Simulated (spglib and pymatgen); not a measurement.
```yaml
crystal:
  lattice:
    - [6.57051, -1.93452, 0.00000]
    - [6.57051, 1.93452, 0.00000]
    - [-5.57996, 0.00000, 10.37381]
  atoms:
    - { symbol: Dy, position: [0.12070, 0.12070, 0.44288] }
    - { symbol: Dy, position: [0.87930, 0.87930, 0.55712] }
    - { symbol: Dy, position: [0.34213, 0.34213, 0.79248] }
    - { symbol: Dy, position: [0.65787, 0.65787, 0.20752] }
    - { symbol: Dy, position: [0.87195, 0.87195, 0.09840] }
    - { symbol: Dy, position: [0.12805, 0.12805, 0.90160] }
    - { symbol: Sb, position: [0.38234, 0.38234, 0.31940] }
    - { symbol: Sb, position: [0.61766, 0.61766, 0.68060] }
    - { symbol: O, position: [0.93674, 0.93674, 0.80791] }
    - { symbol: O, position: [0.06326, 0.06326, 0.19209] }
    - { symbol: O, position: [0.33542, 0.33542, 0.98414] }
    - { symbol: O, position: [0.66458, 0.66458, 0.01586] }
    - { symbol: O, position: [0.31029, 0.31029, 0.59110] }
    - { symbol: O, position: [0.68971, 0.68971, 0.40890] }
```

### Question
Write the same structure as an XYZ file.

### Answer

```xyz
14
Lattice="6.5705 -1.9345 0.0000 6.5705 1.9345 0.0000 -5.5800 0.0000 10.3738" Properties=species:S:1:pos:R:3 pbc="T T T"
Dy    -0.8851     0.0000     4.5944
Dy     8.4462     0.0000     5.7795
Dy     0.0739     0.0000     8.2210
Dy     7.4871     0.0000     2.1528
Dy    10.9092     0.0000     1.0208
Dy    -3.3482     0.0000     9.3530
Sb     3.2421     0.0000     3.3134
Sb     4.3190     0.0000     7.0604
O      7.8016     0.0000     8.3811
O     -0.2406     0.0000     1.9927
O     -1.0837     0.0000    10.2093
O      8.6448     0.0000     0.1645
O      0.7792     0.0000     6.1320
O      6.7818     0.0000     4.2419
```

Coordinates from mp-1103799 of the Materials Project (computed, not measured). (spglib and pymatgen; tolerance 0.01 Å.)
